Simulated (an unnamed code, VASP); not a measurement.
# Cross-check of AuI3 between VASP and the unnamed code

Aim: how closely do two programs agree when they are given the same cell, functional and k mesh? The structure shown is the start of the unnamed-code relaxation below; VASP solves that cell, so the two are compared at the walk's first step.

Method: plane waves, with VASP 6.6.1 beside it; PBE, in the unnamed code.

**1. Set-up**

The cell holds 8 atoms: 2 Au and 6 I. Its edges and angles: a = 7.438 Å, b = 7.438 Å, c = 30.464 Å, α = 90.0°, β = 90.0°, γ = 120.0°. Vacuum lies along c. The height across the vacuum is the one that the program set for its solve, not the one typed.

**2. The unnamed code: relaxation, PBE**

The unnamed code runs on its default PAW (the set named soft_2) files.

The two programs are compared at the cell with which this relaxation starts, whose forces are those of its first step.

Contents of input.yaml:

```yaml
crystal:
  lattice:
    - [7.4375, 0.0, 0.0]
    - [-3.71875, 6.4410639406, 0.0]
    - [0.0, 0.0, 19.332]
  atoms:
    - { symbol: Au, position: [0.3333333333, 0.6666666667, 0.5] }
    - { symbol: Au, position: [0.6666666667, 0.3333333333, 0.5] }
    - { symbol: I, position: [0.36, 0.0, 0.5861783571] }
    - { symbol: I, position: [0.0, 0.36, 0.5861783571] }
    - { symbol: I, position: [0.64, 0.64, 0.5861783571] }
    - { symbol: I, position: [0.64, 0.0, 0.4138216429] }
    - { symbol: I, position: [0.0, 0.64, 0.4138216429] }
    - { symbol: I, position: [0.36, 0.36, 0.4138216429] }
  periodic: [true, true, false]
kpoints:
  mp_grid: { grid: [6, 6, 1] }
hamiltonian:
  xc: pbe
scf:
  occupations: { method: fermi_dirac, width: 0.02 }
relax:
  f_tol: 0.01
  max_steps: 80
  cell: {}
```

Run with:

```sh
$ dft run input.yaml --threads 4 --pin off --max-ram 14745MiB --backend cpu --events-out ev --progress --plain --runs-dir out
```

Numbers of over 12 decimals in the logs are rounded to 6 here.

Output:

```text
Warning: crystal.periodic: the lattice vector that does not repeat stood 0.000° off the slab's normal, 19.332 Å along it as the deck builds it. The run solves the slab on a vector along the normal, 30.464 Å long, with every atom where it was (on the deck's vector they left 16.00 Å outside them, and the widest stretch free of ions among them is 1.67 Å). A fractional position that the run reports is one of the run's ce [...]
crystal.periodic: the lattice vector that does not repeat stood 0.000° off the slab's normal, 19.332 Å along it as the deck builds it. The run solves the slab on a vector along the normal, 30.464 Å long, with every atom where it was (on the deck's vector they left 16.00 Å outside them, and the widest stretch free of ions among them is 1.67 Å). A fractional position that the run reports is one of the run's cell, which [...]
Engine: dft, aarch64-unknown-linux-gnu
Pseudopotentials: kind: paw
Pseudopotential: Au, paw, valence charge 19, recommended cutoff 420 eV (normal), Au.paw
Pseudopotential: I, paw, valence charge 17, recommended cutoff 420 eV (normal), I.paw
Functional definition: PBE
  parameter kappa = 0.804
  parameter beta = 0.066725
  exchange = pbe_x(kappa = kappa, mu = beta*pi^2/3)
  correlation = pbe_c(beta = beta)
Crystal: 8 atoms, lattice volume = 1459.391 Å³
Basis set: ecut = 420 eV, 28577 PW (Γ), exchange–correlation on 100×100×432 points (8 copies of the dense FFT grid, shifted against one another)
Bands: 84, of which v1, the nominal top of the filled ones, is band 70 counted from 1 (69 counted from 0)
Symmetry: 12 space group operations
Space group: P-31m (ITA 162), of the structure as read, at distance tolerance 1.1e-4 Å
k-points: 7 of 36
Non-local potential: Au, projectors of the file, l = 0: 3, l = 1: 2, l = 2: 2, l = 3: 1
Non-local potential: I, projectors of the file, l = 0: 2, l = 1: 2, l = 2: 2, l = 3: 2
PAW form: soft (Blöchl's): semilocal exchange-correlation on the pseudo side does not see the compensation charge
PAW one-centre angular grid: Au, 590 points (default); XC on 64 Gauss nodes
PAW one-centre angular grid: I, 590 points (default); XC on 64 Gauss nodes
Initial density: superposition of atomic densities (neutral atoms: chi_scale 0, normalization atom), corrected by the library's trained network
[...]
SCF iter   5: F=—  HF=-71375.198140 eV  |F-HF|=—  |Δ(HF+E_count)|=   4.21e-5  Δρ=3.01e-4  dr2=2.57e-3  ethr=2.29e-6  ⟨swp⟩=1.0  Hψ=576  notcnv=0  defer=12
SCF iter   6: F=—  HF=-71375.198042 eV  |F-HF|=—  |Δ(HF+E_count)|=   9.85e-5  Δρ=2.17e-4  dr2=1.27e-3  ethr=1.84e-6  ⟨swp⟩=2.0  Hψ=648  notcnv=0  defer=12
SCF iter   7: F=—  HF=-71375.198138 eV  |F-HF|=—  |Δ(HF+E_count)|=   9.66e-5  Δρ=6.37e-5  dr2=8.87e-5  ethr=9.05e-7  ⟨swp⟩=2.4  Hψ=850  notcnv=0  defer=12
SCF iter   8: F=—  HF=-71375.198221 eV  |F-HF|=—  |Δ(HF+E_count)|=   8.29e-5  Δρ=3.05e-5  dr2=1.31e-5  ethr=6.34e-8  ⟨swp⟩=3.0  Hψ=1262  notcnv=0  defer=12
SCF iter   9: F=—  HF=-71375.198221 eV  |F-HF|=—  |Δ(HF+E_count)|=   2.16e-7  Δρ=7.14e-6  dr2=1.54e-6  ethr=9.38e-9  ⟨swp⟩=3.1  Hψ=1250  notcnv=0  defer=13
SCF iter  10: F=-71375.198222 eV  HF=-71375.198222 eV  |F-HF|=7.43e-8  |Δ(HF+E_count)|=   1.01e-6  Δρ=2.51e-6  dr2=1.37e-7  ethr=4.48e-10  ⟨swp⟩=6.1  Hψ=2242  notcnv=0
SCF 3 converged in 10 iterations: F = -71375.198222 eV  dr2 = 1.37e-7
relax step   3: F+E_penalty+E_count = -71375.19822215 eV  Δ(F+E_penalty+E_count) = -1.899e-2 eV  max|allowed force component| = 1.812e-2 eV/Å  Δτ_max = 0.1206 Å  P = +0.031 N/m  Ω = 1424.918 Å³  energy of the carried Pulay correction = +9.309e-4 eV  fix = [c, alpha, beta]  reactions: c +0.000 N/m  (10 SCF iters, dr2 threshold 6.27e-7 eV, accepted)
[...]
relax step   4: F+E_penalty+E_count = -71375.20036748 eV  Δ(F+E_penalty+E_count) = -2.145e-3 eV  max|allowed force component| = 2.878e-3 eV/Å  Δτ_max = 0.0352 Å  P = -0.028 N/m  Ω = 1426.743 Å³  energy of the carried Pulay correction = +8.811e-4 eV  fix = [c, alpha, beta]  reactions: c -0.000 N/m  (10 SCF iters, dr2 threshold 2.05e-8 eV, accepted)
[...]
relax step   5: F+E_penalty+E_count = -71375.19941830 eV  Δ(F+E_penalty+E_count) = +9.492e-4 eV  max|allowed force component| = 2.820e-3 eV/Å  Δτ_max = 0.0000 Å  P = -0.027 N/m  Ω = 1426.743 Å³  fix = [c, alpha, beta]  reactions: c -0.000 N/m  stress off target by 2.68e-2 N/m on what of the cell is left free  SCF on the basis re-selected at this cell (its energy is not comparable with the rows above)  (9 SCF iters)
basis re-selected at this cell: Δ(F+E_penalty+E_count) = +9.492e-4 eV, ΔP = +0.001 N/m vs the last step (what re-selecting the basis moved, of the pressure what is left beyond the Pulay correction that the steps carried, after the strain that the cell walked since its last selection, with what the two solves' SCF thresholds leave and, on support functions, any second-order correction that the steps lacked; it is no m [...]
SCF converged after 9 iterations
Free energy (F): -71375.199418 eV
Harris-Foulkes:  -71375.199418 eV  (|F-HF|=2.66e-9)
Internal energy: -71375.159000 eV  (E = F + TS)
E sigma→0 (E₀):  -71375.179209 eV
Entropy (-TS):   -0.040418 eV (-5.052 meV/atom)
Fermi energy:    -5.717380 eV
--- Per-component energies (eV) ---
  E_band       = -4873.527114
  E_kinetic    = 2334.110728
  E_local      = -241353.728475  (includes V_loc(G=0)·N_el)
  E_nonlocal   = -400.022543
  E_hartree    = 119535.510987
  E_xc         = -1218.270792
  E_vxc        = -1313.361140  (∫ρ·V_xc dr)
  E_paw        = -48304.778072  (= ΣΔE_a)
  E_vpaw       = -3211.549725  (= ΣTr[D̂ρ^β])
  E_aug_tail   = 0.002782  (compensation charges beyond the density's cutoff)
  E_ewald      = 98032.016384
  E_smearing   = -0.040418  (= −TS)
  E_closure    = 0.000000  (closes the sum)
  Σ components = -71375.199418   (vs F -71375.199418, Δ=0.00e0)
--- Forces (eV/Å), atoms counted from 1 ---
  atom   1  Au     0.00000000    -0.00000000     0.00000000
  atom   2  Au    -0.00000000     0.00000000     0.00000000
  atom   3  I      0.00231895     0.00000000    -0.00282007
  atom   4  I     -0.00115948     0.00200827    -0.00282007
  atom   5  I     -0.00115948    -0.00200827    -0.00282007
  atom   6  I     -0.00231895    -0.00000000     0.00282007
  atom   7  I      0.00115948    -0.00200827     0.00282007
  atom   8  I      0.00115948     0.00200827     0.00282007
  max |Σ_I F_I| component: 2.60e-18 eV/Å
--- 2D stress c σ (N/m, compression-positive) ---
       -0.026843      -0.000000      -0.000000
        0.000000      -0.026843      -0.000000
       -0.000000      -0.000000      -0.000000
  P = ½ c Tr σ = -0.0268 N/m
--- Relaxed structure (4 steps of the walk, 4 accepted, 1 SCFs on fresh bases) ---
  F+E_penalty+E_count = -71375.19941830 eV   max|allowed force component| = 2.820e-3 eV/Å   (the final SCF, on the basis selected at the relaxed cell)
  cell:  # Å, volume = 1426.7429 Å³
    - [7.353838, 0, 0]
    - [-3.676919, 6.368611, 0]
    - [0, 0, 30.464000]
  atoms:
    - { symbol: Au, position: [0.333333, 0.666667, 0.317293] }
    - { symbol: Au, position: [0.666667, 0.333333, 0.317293] }
    - { symbol: I, position: [0.379158, 2.0199187882253634e-19, 0.372864] }
    - { symbol: I, position: [5.551115123125783e-17, 0.379158, 0.372864] }
    - { symbol: I, position: [0.620842, 0.620842, 0.372864] }
    - { symbol: I, position: [0.620842, 2.0199187882253643e-19, 0.261722] }
    - { symbol: I, position: [0, 0.620842, 0.261722] }
    - { symbol: I, position: [0.379158, 0.379158, 0.261722] }
```

Run time: 57 s. Hardware: 4 threads of Arm Neoverse V2, shared host; peak memory 2.8 GiB.

**3. VASP: single point, PBE, start cell**

The same cell, functional, mesh and smearing now go to VASP, with its own data sets.

Lines of VASP's logs that name or quote its potential files are left out.

Contents of INCAR:

```
SYSTEM = AuI3
PREC = Accurate
ENCUT = 400
EDIFF = 1E-06
NELM = 120
ISMEAR = -1
SIGMA = 0.02
LREAL = .FALSE.
ALGO = Normal
GGA = PE
NBANDS = 40
LASPH = .TRUE.
LORBIT = 11
LWAVE = .FALSE.
LCHARG = .FALSE.
ISIF = 2
LDIPOL = .TRUE.
IDIPOL = 3
DIPOL = 0.5 0.5 0.317
LVHAR = .TRUE.
GGA_COMPAT = .FALSE.
NELMDL = -8
KPAR = 2
```

Contents of POSCAR:

```
AuI3
1.0
    7.4375000000      0.0000000000      0.0000000000
   -3.7187500000      6.4410640000      0.0000000000
    0.0000000000      0.0000000000     30.4640000000
Au I
2 6
Direct
    0.3333333592      0.6666667184      0.3172925420
    0.6666666925      0.3333333851      0.3172925420
    0.3600000228      0.0000000517      0.3719800420
    0.0000000259      0.3600000486      0.3719800420
    0.6400000290      0.6400000548      0.3719800420
    0.6400000290      0.0000000517      0.2626050420
    0.0000000259      0.6400000548      0.2626050420
    0.3600000228      0.3600000486      0.2626050420
```

Contents of KPOINTS:

```
Automatic mesh
0
Gamma
6 6 1
0 0 0
```

PAW data sets: Au and I (PBE family, release 64).

Run with:

```sh
$ mpirun -np 2 vasp_std
```

Output:

```text
[banner, memory and clock lines left out]
running    2 mpi-ranks, on    1 nodes
 distrk:  each k-point on    1 cores,    2 groups
 distr:  one band on    1 cores,    1 groups

 POSCAR found type information on POSCAR AuI
 POSCAR found :  2 types and       8 ions
 LDA part: xc-table for (Slater+PW92), standard interpolation
 POSCAR, INCAR and KPOINTS ok, starting setup
 FFT: planning ... GRIDC
 FFT: planning ... GRID_SOFT
 FFT: planning ... GRID
 WAVECAR not read
 entering main loop
       N       E                     dE             d eps       ncg     rms          rms(c)
DAV:   1     0.507819202815E+03    0.50782E+03   -0.15345E+04   560   0.875E+02
DAV:   2     0.878393518805E+02   -0.41998E+03   -0.39895E+03   936   0.164E+02
DAV:   3    -0.128349921234E+02   -0.10067E+03   -0.98507E+02   680   0.872E+01
DAV:   4    -0.164654687755E+02   -0.36305E+01   -0.34917E+01   632   0.210E+01
DAV:   5    -0.165443666376E+02   -0.78898E-01   -0.78751E-01   776   0.362E+00
DAV:   6    -0.165456543046E+02   -0.12877E-02   -0.12876E-02   696   0.451E-01
DAV:   7    -0.165457069692E+02   -0.52665E-04   -0.52660E-04   768   0.906E-02
DAV:   8    -0.165457091018E+02   -0.21326E-05   -0.21282E-05   632   0.170E-02    0.129E+01
DAV:   9    -0.147220782920E+02    0.18236E+01   -0.96022E+00   656   0.285E+01    0.128E+01
DAV:  10    -0.146539053559E+02    0.68173E-01   -0.18176E+00   592   0.709E+00    0.807E+00
DAV:  11    -0.145689724215E+02    0.84933E-01   -0.54464E-01   648   0.511E+00    0.236E+00
DAV:  12    -0.145543067054E+02    0.14666E-01   -0.11887E-01   640   0.218E+00    0.136E+00
DAV:  13    -0.145544800365E+02   -0.17333E-03   -0.56542E-03   664   0.317E-01    0.106E+00
DAV:  14    -0.145539981220E+02    0.48191E-03   -0.19640E-03   656   0.153E-01    0.373E-01
DAV:  15    -0.145533325771E+02    0.66554E-03   -0.20089E-03   664   0.312E-01    0.812E-02
DAV:  16    -0.145534561994E+02   -0.12362E-03   -0.38413E-04   656   0.758E-02    0.674E-02
DAV:  17    -0.145535136419E+02   -0.57443E-04   -0.29427E-05   664   0.393E-02    0.193E-02
DAV:  18    -0.145536364794E+02   -0.12284E-03   -0.22634E-05   616   0.186E-02    0.193E-02
DAV:  19    -0.145536632887E+02   -0.26809E-04   -0.22926E-06   480   0.762E-03    0.467E-03
DAV:  20    -0.145537213926E+02   -0.58104E-04   -0.59946E-06   504   0.790E-03    0.545E-03
DAV:  21    -0.145537416558E+02   -0.20263E-04   -0.13538E-06   464   0.312E-03    0.327E-03
DAV:  22    -0.145537607382E+02   -0.19082E-04   -0.21162E-06   472   0.545E-03    0.257E-03
DAV:  23    -0.145537657322E+02   -0.49940E-05   -0.39972E-07   408   0.210E-03    0.255E-03
DAV:  24    -0.145537665586E+02   -0.82641E-06   -0.10260E-07   432   0.134E-03
   1 F= -.14553767E+02 E0= -.14529995E+02  d E =-.475437E-01
```

Parts of OUTCAR (step 3):

```text
ion  position               nearest neighbor table
   1  0.333  0.667  0.317-   7 2.91   5 2.91   4 2.91   8 2.91   3 2.91   6 2.91
   2  0.667  0.333  0.317-   8 2.91   4 2.91   5 2.91   7 2.91   3 2.91   6 2.91
   3  0.360  0.000  0.372-   1 2.91   2 2.91
   4  0.000  0.360  0.372-   2 2.91   1 2.91
   5  0.640  0.640  0.372-   1 2.91   2 2.91
   6  0.640  0.000  0.263-   1 2.91   2 2.91
   7  0.000  0.640  0.263-   1 2.91   2 2.91
   8  0.360  0.360  0.263-   2 2.91   1 2.91

  LATTYP: Found a hexagonal cell.
 ALAT       =     7.4375000000
 C/A-ratio  =     4.0960000000

 Subroutine GETGRP returns: Found 12 space group operations
 (whereof  6 operations were pure point group operations)

The static configuration has the point symmetry C_3v.
 The point group associated with its full space group is D_3d.

 Found      7 irreducible k-points:

   k-points           NKPTS =      7   k-points in BZ     NKDIM =      7   number of bands    NBANDS=     40

   dimension x,y,z NGX =    50 NGY =   50 NGZ =  200
   dimension x,y,z NGXF=   100 NGYF=  100 NGZF=  400

   ENCUT  =  400.0 eV  29.40 Ry    5.42 a.u.  12.13 12.13 49.68*2*pi/ulx,y,z

   NELECT =      64.0000    total number of electrons

 k-points in reciprocal lattice and weights: Automatic mesh
   0.00000000  0.00000000  0.00000000       0.028
   0.16666667  0.00000000  0.00000000       0.167
   0.33333333 -0.00000000  0.00000000       0.167
   0.50000000 -0.00000000  0.00000000       0.083
   0.16666667  0.16666667  0.00000000       0.167
   0.33333333  0.16666667  0.00000000       0.333
   0.33333333  0.33333333  0.00000000       0.056

 dipolmoment           0.000000      0.000000     -0.000008 electrons x Angstroem

 average (electrostatic) potential at core
       1 -77.3612       2 -77.3612       3 -99.5956       4 -99.5956       5 -99.5956
       6 -99.5956       7 -99.5956       8 -99.5956

 E-fermi :  -4.0343

 k-point     1 :       0.0000    0.0000    0.0000
  band No.  band energies     occupation
    ...
     28      -4.9808      2.00000
     29      -4.6864      2.00000
     30      -4.6864      2.00000
     31      -4.0940      1.90406
     32      -4.0940      1.90406
     33      -3.7621      0.00000
     34      -3.7621      0.00000
     35      -1.3065      0.00000
     36      -1.2060      0.00000
     37       0.9558      0.00000
    ...

 k-point     2 :       0.1667    0.0000    0.0000
  band No.  band energies     occupation
    ...
     28      -4.9534      2.00000
     29      -4.8586      2.00000
     30      -4.7081      2.00000
     31      -4.0916      1.89254
     32      -4.0823      1.83403
     33      -3.9068      0.00341
     34      -3.7976      0.00001
     35      -1.2969      0.00000
     36      -1.0854      0.00000
     37       1.2218      0.00000
    ...

 k-point     3 :       0.3333   -0.0000    0.0000
  band No.  band energies     occupation
    ...
     28      -5.0250      2.00000
     29      -4.9257      2.00000
     30      -4.7301      2.00000
     31      -4.0830      1.83926
     32      -4.0700      1.71266
     33      -4.0108      0.47200
     34      -3.9048      0.00308
     35      -1.3374      0.00000
     36      -0.9611      0.00000
     37       1.3305      0.00000
    ...

  Total       -3.5316633     -3.5316634     -2.6285528      0.0000000      0.0000000     -0.0000000
  in kB       -3.8772013     -3.8772014     -2.8857305      0.0000000      0.0000000     -0.0000000
  external PRESSURE =      -3.5467111 kB  Pullay stress =       0.0000000 kB

  energy-cutoff  :      400.00
  volume of cell :     1459.39
      direct lattice vectors                 reciprocal lattice vectors
     7.437500000  0.000000000  0.000000000     0.134453782  0.077626926  0.000000000
    -3.718750000  6.441064000  0.000000000     0.000000000  0.155253852  0.000000000
     0.000000000  0.000000000 30.464000000     0.000000000  0.000000000  0.032825630

 POSITION                                       TOTAL-FORCE (eV/Angst)
 -----------------------------------------------------------------------------------
     -0.00000      4.29404      9.66600        -0.000000      0.000000      0.000000
      3.71875      2.14702      9.66600         0.000000      0.000000     -0.000000
      2.67750      0.00000     11.33200         0.215401      0.000000     -0.258231
     -1.33875      2.31878     11.33200        -0.107700      0.186542     -0.258231
      2.38000      4.12228     11.33200        -0.107700     -0.186542     -0.258231
      4.76000      0.00000      8.00000        -0.215401      0.000000      0.258231
     -2.38000      4.12228      8.00000         0.107700     -0.186542      0.258231
      1.33875      2.31878      8.00000         0.107700      0.186542      0.258231
 -----------------------------------------------------------------------------------
    total drift:                               -0.000001     -0.001336      0.000456

  FREE ENERGIE OF THE ION-ELECTRON SYSTEM (eV)
  ---------------------------------------------------
  free  energy   TOTEN  =       -14.5537665586 eV

  energy  without entropy=      -14.5062228833  energy(sigma->0) =      -14.52999472

 vacuum level on the upper side and lower side of the slab         1.823         1.823

 total charge
# of ion       s       p       d       tot
------------------------------------------
    1        0.489   0.289   8.693   9.470
    2        0.489   0.289   8.693   9.470
    3        1.526   2.665   0.018   4.209
    4        1.526   2.665   0.018   4.209
    5        1.526   2.665   0.018   4.209
    6        1.526   2.665   0.018   4.209
    7        1.526   2.665   0.018   4.209
    8        1.526   2.665   0.018   4.209
--------------------------------------------------
tot         10.133  16.569  17.493  44.195

[... 3 further parts left out ...]
```

**4. Differences**

Known differences besides the potentials themselves: the unnamed code cuts the interaction across the vacuum, VASP repeats the sheet with a dipole correction (LDIPOL); the data sets hold 140 valence electrons in the unnamed code (on its default PAW (the set named soft_2) files) and 64 in VASP; the cutoff is 420 eV in the unnamed code and 400 eV in VASP. Total energies have different zeros and are not compared.

Forces (eV/Å; atoms numbered as in POSCAR):

```
atom         unnamed x, y, z            VASP x, y, z
 Au1     0.000, 0.000, 0.000     0.000, 0.000, 0.000
 Au2     0.000, 0.000, 0.000     0.000, 0.000, 0.000
  I3    0.208, 0.000, -0.249    0.215, 0.000, -0.258
  I4   -0.104, 0.180, -0.249   -0.108, 0.187, -0.258
  I5  -0.104, -0.180, -0.249  -0.108, -0.187, -0.258
  I6    -0.208, 0.000, 0.249    -0.215, 0.000, 0.258
  I7    0.104, -0.180, 0.249    0.108, -0.187, 0.258
  I8     0.104, 0.180, 0.249     0.108, 0.187, 0.258
```

The forces differ by 5.7 meV/Å r.m.s., which is 3.4 % of the r.m.s. force of 0.168 eV/Å (both taken over all components). Where the cell holds vacuum, a pressure given here is an average over it and none of the material.

**5. Summary of results**

```json
{
 "r.m.s. force difference (single point, PBE, start cell)": "5.7 meV/Å"
}
```

In words: The r.m.s. force difference is 5.7 meV/Å (single point, PBE, start cell), within the 12 meV/Å picked in this series as the mark of a large difference. The data sets hold unlike numbers of valence electrons (140 in the unnamed code and 64 in VASP), so part of the differences may come from the potentials. Such differences can come from data sets, numerical settings and the points named under the comparisons, not from the functional's error against experiment.

[Lines on the potential files, build, host, timing and source positions are cut from VASP's logs without a mark.]

[Logs are printed without paths, hosts, clocks, repeated set-up lines and the standing remarks that a program may print on its own settings, such as how far it seeks lower states.]

[Hosts, paths, dates, database ids (printed as entryN), source tags and the programs' standing remarks are cut or masked in the printed files.]

[VASP runs that did not converge can be left out without a line of their own.]
